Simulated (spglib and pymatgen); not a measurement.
Space group P6₃/mmc (No. 194); a = b = 5.0113 Å, c = 16.0748 Å, α = β = 90.00°, γ = 120.00°

| atom | site | symmetry | x | y | z |
|---|---|---|---|---|---|
| Y | 4f | 3m. | 0.6667 | 0.3333 | 0.0375 |
| Y | 2d | -6m2 | 0.6667 | 0.3333 | 0.2500 |
| Co | 12k | .m. | 0.1637 | 0.3274 | 0.1287 |
| Co | 2c | -6m2 | 0.3333 | 0.6667 | 0.2500 |
| Co | 2b | -6m2 | 0.0000 | 0.0000 | 0.2500 |
| Co | 2a | -3m. | 0.0000 | 0.0000 | 0.0000 |

List all atoms of the conventional cell.

24 atoms, in fractional coordinates:

```
atom       x       y       z
----  ------  ------  ------
Y     0.3333  0.6667  0.5375
Y     0.3333  0.6667  0.9625
Y     0.6667  0.3333  0.0375
Y     0.6667  0.3333  0.4625
Y     0.3333  0.6667  0.7500
Y     0.6667  0.3333  0.2500
Co    0.1637  0.3274  0.1287
Co    0.1637  0.3274  0.3713
Co    0.1637  0.8363  0.1287
Co    0.1637  0.8363  0.3713
Co    0.3274  0.1637  0.6287
Co    0.3274  0.1637  0.8713
Co    0.6726  0.8363  0.1287
Co    0.6726  0.8363  0.3713
Co    0.8363  0.1637  0.6287
Co    0.8363  0.1637  0.8713
Co    0.8363  0.6726  0.6287
Co    0.8363  0.6726  0.8713
Co    0.3333  0.6667  0.2500
Co    0.6667  0.3333  0.7500
Co    0.0000  0.0000  0.2500
Co    0.0000  0.0000  0.7500
Co    0.0000  0.0000  0.0000
Co    0.0000  0.0000  0.5000
```

The structure is the DFT-relaxed one (GGA, GGA+U or r2SCAN) of Materials Project entry mp-1192425. Analysis: spglib and pymatgen, 0.01 Å.
